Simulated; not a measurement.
# Si3N4 (Fd-3m): excitons and absorption by GW and BSE

Wanted: the optical gap of Si3N4 (Fd-3m), as against its quasiparticle gap.

Method: G0W0 and the Bethe-Salpeter equation on PBE, plane waves, PAW.

### Step 1. Starting point

The structure is cubic, space group Fd-3m (No. 227). Conventional cell: a = 7.787 Å, b = 7.787 Å, c = 7.787 Å, α = 90.00°, β = 90.00°, γ = 90.00°. Si has 6 N at 1.89 Å nearest. Nearest to Si lie 4 N at 1.79 Å. Nearest to N lie 4 Si at 1.79 to 1.89 Å. Farther neighbours and most contacts between anions are not listed.

Coordinates:

```xyz
14
Lattice="0.0000 3.8937 3.8937 3.8937 0.0000 3.8937 3.8937 3.8937 0.0000" Properties=species:S:1:pos:R:3 pbc="T T T"
Si    2.9203    2.9203    0.9734
Si    2.9203    0.9734    2.9203
Si    0.9734    2.9203    2.9203
Si    0.9734    0.9734    0.9734
Si    5.8406    5.8406    5.8406
Si    3.8937    3.8937    3.8937
N     2.8624    2.8624    2.8624
N     6.8719    4.8092    4.8092
N     4.8092    4.8092    6.8719
N     4.8092    6.8719    4.8092
N     4.9251    4.9251    2.8624
N     4.9251    2.8624    4.9251
N     6.8719    6.8719    6.8719
N     2.8624    4.9251    4.9251
```

The cell and positions are those that the Materials Project relaxed with its own functionals (PBE, PBE+U or r2SCAN), kept fixed. This is not the form that Si3N4 usually takes at ambient conditions.

### Step 2. The shift of the conduction bands

Now the one-shot GW correction: screening in the RPA, then the self-energy of the levels asked for. This step takes PAW set soft_1 files.

This step: G0W0 on PBE, plane waves, PAW; PAW set soft_1.

input.yaml

```yaml
crystal:
  lattice:
    - [0.0, 3.893718, 3.893718]
    - [3.893718, 0.0, 3.893718]
    - [3.893718, 3.893718, 0.0]
  atoms:
    - { symbol: Si, position: [0.125, 0.125, 0.625] }
    - { symbol: Si, position: [0.125, 0.625, 0.125] }
    - { symbol: Si, position: [0.625, 0.125, 0.125] }
    - { symbol: Si, position: [0.125, 0.125, 0.125] }
    - { symbol: Si, position: [0.75, 0.75, 0.75] }
    - { symbol: Si, position: [0.5, 0.5, 0.5] }
    - { symbol: "N", position: [0.367563, 0.367563, 0.367563] }
    - { symbol: "N", position: [0.352689, 0.882437, 0.882437] }
    - { symbol: "N", position: [0.882437, 0.882437, 0.352689] }
    - { symbol: "N", position: [0.882437, 0.352689, 0.882437] }
    - { symbol: "N", position: [0.367563, 0.367563, 0.897311] }
    - { symbol: "N", position: [0.367563, 0.897311, 0.367563] }
    - { symbol: "N", position: [0.882437, 0.882437, 0.882437] }
    - { symbol: "N", position: [0.897311, 0.367563, 0.367563] }
kpoints:
  mp_grid: { grid: [4, 4, 4] }
hamiltonian:
  xc: pbe
  pseudopotentials: { kind: paw, paw: { folder: soft_1 } }
scf:
  occupations: { method: fixed }
gw:
  n_empty_bands: 492
  ecut_chi: 150
  qp_bands: [v4, c4]
  qp_kpoints: band_edges
  screening: { model: contour_deformation }
```

Started as:

```bash
dft run input.yaml --threads 24 --pin off --max-ram 110592MiB --backend cuda --events-out ev --progress --plain --runs-dir out --devices 1 --max-vram 157GiB
```

Numbers of over 12 decimals in the logs are rounded to 6 here.

The program printed:

```text
GPUs: using 1 of 1 available (devices: 1).
Engine: dft, aarch64-unknown-linux-gnu
Pseudopotentials: kind: paw
Pseudopotential: Si, paw, valence charge 4, recommended cutoff 420 eV (normal), soft_1/Si.paw
Pseudopotential: N, paw, valence charge 5, recommended cutoff 420 eV (normal), soft_1/N.paw
Functional definition: PBE
  parameter kappa = 0.804
  parameter beta = 0.066725
  exchange = pbe_x(kappa = kappa, mu = beta*pi^2/3)
  correlation = pbe_c(beta = beta)
[...]
Crystal: 14 atoms, lattice volume = 118.066 Å³
Basis set: ecut = 420 eV, 2277 PW (Γ)
Bands: 46, of which v1, the nominal top of the filled ones, is band 32 counted from 1 (31 counted from 0)
Symmetry: 48 space group operations
Space group: Fd-3m (ITA 227), of the structure as read, at distance tolerance 4.9e-5 Å
k-points: 8 of 64
Non-local potential: Si, projectors of the file, l = 0: 2, l = 1: 2, l = 2: 1
Non-local potential: N, projectors of the file, l = 0: 2, l = 1: 2, l = 2: 1
PAW form: soft (Blöchl's): semilocal exchange-correlation on the pseudo side does not see the compensation charge
PAW one-centre angular grid: Si, 110 points (default); XC on 64 Gauss nodes
PAW one-centre angular grid: N, 110 points (default); XC on 64 Gauss nodes
Initial density: superposition of atomic densities (chi_scale 0.1, normalization cell, long waves kept (reshape's long-wave potential 0.00 eV rms))
Initial wavefunctions: pseudopotential atomic-orbital guess
[...]
Functional: x = pbe(κ = 0.804, μ = 0.219515), c = pbe(β = 0.066725)
[...]
NSCF: frozen V_eff on 8 k-points
[...]
NSCF: frozen V_eff on 8 k-points
G₀W₀ screening: q 1/8
[... further progress lines ...]
[...]
NSCF: frozen V_eff on 1 k-points
SCF converged after 8 iterations
Free energy (F): -6899.805714 eV
Harris-Foulkes:  -6899.805714 eV  (|F-HF|=4.77e-9)
Internal energy: -6899.805714 eV  (E = F + TS)
E sigma→0 (E₀):  -6899.805714 eV
Fermi energy:    10.947073 eV
--- Per-component energies (eV) ---
  E_band       = 270.911630
  E_kinetic    = 1341.760667
  E_local      = -1361.524049  (includes V_loc(G=0)·N_el)
  E_nonlocal   = 398.482525
  E_hartree    = 490.839969
  E_xc         = -831.964179
  E_vxc        = -914.288293  (∫ρ·V_xc dr)
  E_paw        = -4096.566903  (= ΣΔE_a)
[...]
0    36     15.8536    -9.3955    -4.6521   -14.8812  0.8297    16.6910    16.6872  root
     1    29     10.4851   -22.0754     3.1543   -18.1120  0.7980     9.6715     9.6760  root
     1    30     10.5319   -21.9588     3.1717   -17.9752  0.7976     9.7155     9.7200  root
     1    31     10.8349   -22.3317     3.0534   -18.5098  0.7997    10.0627    10.0665  root
     1    32     10.8349   -22.3317     3.0534   -18.5098  0.7997    10.0627    10.0665  root
     1    33     15.0582    -8.5747    -4.3986   -13.6029  0.8335    15.6898    15.6877  root
     1    34     15.3144    -8.5775    -4.3921   -13.5909  0.8321    15.9377    15.9357  root
     1    35     15.3144    -8.5775    -4.3921   -13.5909  0.8321    15.9377    15.9357  root
[...]
7    33     17.6152    -8.1010    -4.8473   -13.6646  0.8190    18.3352    18.3314  root
     7    34     17.6152    -8.1010    -4.8473   -13.6646  0.8190    18.3352    18.3314  root
     7    35     18.1258    -8.3659    -5.0474   -14.2302  0.8153    18.9478    18.9427  root
     7    36     18.1258    -8.3659    -5.0474   -14.2302  0.8153    18.9478    18.9427  root
```

Wall time 4.6 s (1 × NVIDIA GB200 with 24 threads of Arm Neoverse V2, shared host); peak memory 1.9 GiB.

In the SCF lines HF is the Harris–Foulkes energy and dr2 the Hartree energy of the density residual, in eV; the loop may stop once dr2 is under the threshold and the program's other checks hold. Hψ counts applications of the Hamiltonian.

Numbers from this step:

```
bands summed                                 : 524
RPA ε∞ on this mesh (eigenvalues)            : 5.069, 5.069, 5.069
plane waves in the screening matrix          : 531
q-points in the mesh                         : 64
G0W0 gap on the mesh                         : 4.689 eV
k of the valence top                         : 0, 0.25, -0.25
k of the conduction bottom                   : 0, 0, 0
starting gap on the mesh                     : 3.368 eV
Z at the valence top                         : 0.7997
Z at the conduction bottom                   : 0.8358
least direct G0W0 gap on the computed points : 4.714 eV
```

The gap on the mesh goes from 3.37 eV to 4.69 eV, a correction of +1.32 eV. Between the two edge states, bare exchange in place of the xc potential would open the gap by 8.60 eV, and correlation takes back 7.28 eV.

The least gap on the mesh changes by +1.321 eV and the levels at the start's least direct gap part by 1.331 eV; the latter is taken as a rigid shift (scissors) of the empty bands in the next step.

### Step 3. Excitons and spectrum

Light makes an electron and a hole together. The Bethe-Salpeter equation adds their screened attraction and their exchange, in a window of bands around the gap. The screening is rebuilt for this mesh, statically, with 191 empty bands and 150 eV, which need not match the G0W0 run that gave the shift.

This step: Bethe-Salpeter equation with static RPA screening on PBE, plane waves, PAW; PAW set soft_1.

input.yaml: that of step 2 with these lines changed.

```diff
@@ -28,6 +28,14 @@
 gw:
-  n_empty_bands: 492
+  n_empty_bands: 191
   ecut_chi: 150
-  qp_bands: [v4, c4]
-  qp_kpoints: band_edges
-  screening: { model: contour_deformation }
+  qp_bands: [v1, c1]
+  qp_kpoints: []
+  bse:
+    transition_bands: [v17, c8]
+    qp_source: scissors
+    spin: both
+    broadening: 0.15
+    e_max: 11
+    de: 0.1
+    n_excitons: 12
+    scissors: 1.331
```

The program printed:

```text
GPUs: using 1 of 1 available (devices: 1).
[...]
device memory: the entry about to start is reckoned to put 6.1 GiB on a device that reports 182.5 GiB free (of which the cap on the GPU budget leaves the run 157.0 GiB)
GPU FFT provider: cuFFT
GPU libraries: cuBLAS 13.8.1, cuFFT 12.4.0, cuSOLVER 12.3.2
GPU matrix products: emulated (plane waves: as basis.precision tells), large ones in fixed point in workspaces of 1.00 GiB
Crystal: 14 atoms, lattice volume = 118.066 Å³
Basis set: ecut = 420 eV, 2277 PW (Γ)
Bands: 46, of which v1, the nominal top of the filled ones, is band 32 counted from 1 (31 counted from 0)
Symmetry: 48 space group operations
[...]
k-points: 8 of 64
[...]
GPU buffer pool allocated for 64000 grid points (all kernels)
GPU transforms: local potential and band sums: pruned to the plane-wave sphere, on 40×40×40
[...]
SCF iter   1: F=—  HF=-6908.274158 eV  |F-HF|=—  |Δ(HF+E_count)|=         —  Δρ=1.51e-1  dr2=2.78e1  ethr=3.10e-3  ⟨swp⟩=4.9  Hψ=1485  notcnv=0  defer=80
[...]
SCF iter   8: F=-6899.805714 eV  HF=-6899.805714 eV  |F-HF|=4.77e-9  |Δ(HF+E_count)|=   1.06e-7  Δρ=2.44e-6  dr2=5.43e-9  ethr=1.56e-10  ⟨swp⟩=17.8  Hψ=2292  notcnv=0
SCF 1 converged in 8 iterations: F = -6899.805714 eV  dr2 = 5.43e-9
[...]
NSCF: frozen V_eff on 8 k-points
[...]
G₀W₀ screening: q 1/8
[... further progress lines ...]
BSE kernel: spin channel 1/2
BSE solve: spin channel 1/2
BSE kernel: spin channel 2/2
BSE solve: spin channel 2/2
[...]
SCF converged after 8 iterations
Free energy (F): -6899.805714 eV
[...]
Internal energy: -6899.805714 eV  (E = F + TS)
E sigma→0 (E₀):  -6899.805714 eV
Fermi energy:    10.947073 eV
[...]
--- Band table (eV; the first three rows and the last of 8) ---
  k-point 0: bands = [... 28 lower, 10.8189, 10.9322, 10.9322, 10.9322, 14.3152, 14.3152, 14.3152, 15.8536, ... 10 higher]
  k-point 1: bands = [... 28 lower, 10.4851, 10.5319, 10.8349, 10.8349, 15.0582, 15.3144, 15.3144, 16.9390, ... 10 higher]
  k-point 2: bands = [... 28 lower, 10.4996, 10.4996, 10.6415, 10.6415, 15.8954, 16.7362, 16.7362, 17.2068, ... 10 higher]
  k-point 7: bands = [... 28 lower, 9.9265, 9.9265, 10.2449, 10.2449, 17.6152, 17.6152, 18.1258, 18.1258, ... 10 higher]
--- G₀W₀: static screening alone, 64 q-points, 191 empty bands' worth ---
  eigenvalues of the whole cell's RPA ε∞ on this k-mesh (on a slab, of 1 + 4πα/V) = 5.0620, 5.0620, 5.0620; static W/v taken at q = 0 is 0.197550
  bands read: the sum over 223 bands ends inside a degenerate multiplet in 2 slots, whose members it reads at an even weight; the widest, k=6: bands 223 to 224 (counted from 1) at 1/2 each
  no quasiparticle row is asked (gw.qp_kpoints: []): no self-energy is formed
--- BSE, the full Hamiltonian: transition bands 16..40 (1-based), QP source scissors Δ = 1.3310 eV, η = 0.1500 eV ---
  direct gap over the transition bands E_g = 4.7140 eV
  independent-particle ε₂ (isotropic): the first peak in photon energy that reaches 0.5 of the largest value on the photon grid stands at 8.4000 eV
  singlet: D = 8776 transitions (at most N_k N_v N_c = 64·18·8), matrices of 25.68 MB by symmetry, their asymmetry as assembled 1.56e-13
    solver: dense (8776 poles)
    ε₂ (isotropic): the first peak in photon energy that reaches 0.5 of the largest value on the photon grid stands at 7.4000 eV
    lowest excitons Ω (binding E_g − Ω): Ω1 = 4.3412 eV (0.3728 eV) Ω2 = 4.3412 eV (0.3728 eV) Ω3 = 4.3412 eV (0.3728 eV)
  triplet (exchange-off; dark — its exciton energies are the physical product): D = 8776 transitions (at most N_k N_v N_c = 64·18·8), matrices of 25.68 MB by symmetry, their asymmetry as assembled 1.57e-13
    solver: dense (8776 poles)
[...]
```

Run time: 4.7 s. Hardware: 1 × NVIDIA GB200 with 24 threads; peak memory 2.1 GiB; 23 s of CPU time.

bse_excitons.tsv:

```text
# bse excitons: channel = singlet, n_excitons = 12 (ranked ascending in energy_ev)
# transition_bands = [16, 40] (1-based inclusive; [v17, c8]), kernel dimension D = 8776 (at most N_k N_v N_c = 64 x 18 x 8), memory of the matrices that symmetry leaves = 25680784 bytes
# qp_source = scissors, shift_ev = 1.331000
# broadening_ev = 0.150000
# hamiltonian = full (excitation and de-excitation coupled)
# exchange_cutoff = 840.000 eV
# solver = dense
# direct_gap_ev = 4.714000
# matrix_asymmetry = 1.562880e-13
# rank	energy_ev	weight_ang2	binding_ev
1	4.341224	0.000000e0	0.372776
2	4.341224	0.000000e0	0.372776
3	4.341224	0.000000e0	0.372776
4	4.342821	8.611935e-3	0.371180
5	4.342821	8.611935e-3	0.371180
6	4.342821	8.611935e-3	0.371180
7	4.352061	0.000000e0	0.361939
8	4.352061	0.000000e0	0.361939
9	4.359916	0.000000e0	0.354084
10	4.452060	0.000000e0	0.261940
11	4.455982	0.000000e0	0.258018
12	4.455982	0.000000e0	0.258018
```

This step gave:

```yaml
rpa_eps_infinity_on_this_mesh_eigenvalues: 5.062, 5.062, 5.062
lowest_singlet_exciton: 4.341 eV
binding_of_the_lowest_state_below_the_direct_gap: 0.3728 eV
direct_gap_of_the_transition_levels: 4.714 eV
transitions_in_the_window: 8776
lowest_triplet_exciton: 4.336 eV
triplet_binding: 0.3784 eV
```

The binding is 0.91 times the screened Coulomb term of one mesh cell (0.41 eV), so it is not shown settled.

The lowest singlet stands at 4.341 eV, 0.373 eV under the least direct gap on its mesh.

The ε₂ has structure finer than the step of the table below, so its rows give means over 0.5 eV, whole bins alone (the curve runs from 0 to 11 eV). Peaks (eV: height): BSE xx=yy=zz 7.40: 8.92, 7.90: 10.4, 8.60: 9.19, 9.40: 10.3; no interaction, no local fields xx=yy=zz 8.40: 7.49, 9.90: 9.40, 10.70: 8.24.

Lorentzian half-width 0.15 eV; transition window only. Limits: finite bands, cutoff and mesh; exciton not shown settled in the k mesh. Table of ε₂ by photon energy; means over each step:

| photon energy (eV) | BSE xx=yy=zz | no interaction, no local fields xx=yy=zz |
| --- | --- | --- |
| 0.5 | 0.00527 | 0.00364 |
| 1.0 | 0.0108 | 0.00743 |
| 1.5 | 0.0169 | 0.0115 |
| 2.0 | 0.0239 | 0.0161 |
| 2.5 | 0.0325 | 0.0214 |
| 3.0 | 0.0435 | 0.0278 |
| 3.5 | 0.0586 | 0.0359 |
| 4.0 | 0.0825 | 0.0469 |
| 4.5 | 0.123 | 0.0637 |
| 5.0 | 0.234 | 0.0907 |
| 5.5 | 0.710 | 0.172 |
| 6.0 | 1.05 | 0.505 |
| 6.5 | 2.33 | 0.600 |
| 7.0 | 3.65 | 1.15 |
| 7.5 | 7.29 | 1.93 |
| 8.0 | 7.64 | 4.41 |
| 8.5 | 7.40 | 5.63 |
| 9.0 | 7.18 | 5.59 |
| 9.5 | 8.25 | 6.27 |
| 10.0 | 5.11 | 8.66 |
| 10.5 | 4.11 | 7.25 |

(Continued in part 2 of 2.)

[Paths, hosts, dates, memory and timing lines, banners, echoed tables and standing remarks are left out of the program output.]

[Logs are printed without paths, hosts, clocks, repeated set-up lines and the standing remarks that a program may print on its own settings, such as how far it seeks lower states.]

[Runs of the session that timed out or met a known fault of the program may be left out.]

[Cells called generated may have been cut or substituted from an entry of the Crystallography Open Database or the Materials Project.]

[Hosts, paths, dates, database ids (printed as entryN), source tags and the programs' standing remarks are cut or masked in the printed files.]
